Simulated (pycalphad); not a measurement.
## Freezing of Mg-Al-Cu alloys with rising Al

CALPHAD calculation (pycalphad, COST 507 light-alloy database (1999)), 1 atm. These are 1990s assessments: newer ones move some temperatures and phases. Amounts are mole fractions of atoms.

Scheil-Gulliver runs (no diffusion in the solid, steps of 2 K) beside full equilibrium.

```tsv
alloy	liquidus (K)	Scheil, half solid (K)	Scheil, 80 % solid (K)	Scheil, invariant end (K)	liquid left at that end	equilibrium solidus (K)
Mg-0.6105Al-13.42Cu (wt.%)	872	816	at the invariant end	754	0.31	754
Mg-0.9053Al-13.42Cu (wt.%)	870	815	at the invariant end	754	0.27	754
Mg-1.21Al-13.41Cu (wt.%)	869	814	at the invariant end	754	0.24	754
Mg-1.819Al-13.4Cu (wt.%)	867	811	765	754	0.17	754
Mg-2.417Al-13.4Cu (wt.%)	…	…	…	754	…	…
```

Q: Some entries are withheld; supply them.

A: 
- Mg-2.417Al-13.4Cu (wt.%), liquidus (K): 865
- Mg-2.417Al-13.4Cu (wt.%), Scheil, half solid (K): 808
- Mg-2.417Al-13.4Cu (wt.%), Scheil, 80 % solid (K): 782
- Mg-2.417Al-13.4Cu (wt.%), liquid left at that end: 0.12
- Mg-2.417Al-13.4Cu (wt.%), equilibrium solidus (K): 757
